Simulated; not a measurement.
Input:

Input for the program:
```yaml
crystal:
  periodic: [false, false, false]
  atoms:
    - {symbol: O, position_ang: [0.03473276, 1.37121049, -0.15560271]}
    - {symbol: C, position_ang: [-0.00200346, 0.03729429, 0.36420643]}
    - {symbol: H, position_ang: [0.87645921, 1.77193603, 0.08647695]}
    - {symbol: H, position_ang: [0.00910207, 0.07921401, 1.46234454]}
    - {symbol: C, position_ang: [-1.31970711, -0.56309653, -0.08808575]}
    - {symbol: C, position_ang: [1.19986002, -0.76878590, -0.10984398]}
    - {symbol: H, position_ang: [-1.35501537, -0.61456154, -1.17813230]}
    - {symbol: H, position_ang: [1.21076781, -0.82473828, -1.20020714]}
    - {symbol: H, position_ang: [-2.15396266, 0.04997558, 0.25341600]}
    - {symbol: H, position_ang: [2.13534819, -0.30892154, 0.21970999]}
    - {symbol: H, position_ang: [-1.44042888, -1.57076510, 0.31269607]}
    - {symbol: H, position_ang: [1.17097078, -1.78429425, 0.29085725]}
basis:
  gaussian:
    orbitals: def2-TZVPD
hamiltonian:
  xc: {name: wB97X-V}
magnetization: {spin_polarized: true, initial_magnetization: 2}
```

What final total energy does it print?

-194.12484 Eh (wB97X-V/def2-TZVPD). The basis has 223 functions.

This state (charge 0, triplet) is run at the relaxed geometry of the species with charge 0 and multiplicity 1, and is a spin state other than that species' own.
